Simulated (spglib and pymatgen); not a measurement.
Space group Pm-3m (No. 221); a = 4.9829 Å, b = 4.9829 Å, c = 4.9829 Å, α = 90.00°, β = 90.00°, γ = 90.00°

| atom | site | symmetry | x | y | z |
|---|---|---|---|---|---|
| Pr | 3c | 4/mm.m | 0.0000 | 0.5000 | 0.5000 |
| Sn | 1a | m-3m | 0.0000 | 0.0000 | 0.0000 |

Q: Describe the stacking of atomic layers parallel to (211) and the surface mesh of an ideal cut.

A: Surface mesh 7.047 Å × 8.631 Å, angle 90.0°, area 60.82 Å². The stacking repeats (up to a lateral shift) every 2.034 Å. Layers (atoms within 0.1 Å grouped), per mesh:

```csv
layer,height (Å),atoms,gap to next (Å)
1,0.00,Pr Sn,1.02
2,1.02,Pr2,1.02
```

The structure is the DFT-relaxed one (GGA, GGA+U or r2SCAN) of Materials Project entry mp-571188. By spglib and pymatgen, symprec 0.01 Å.
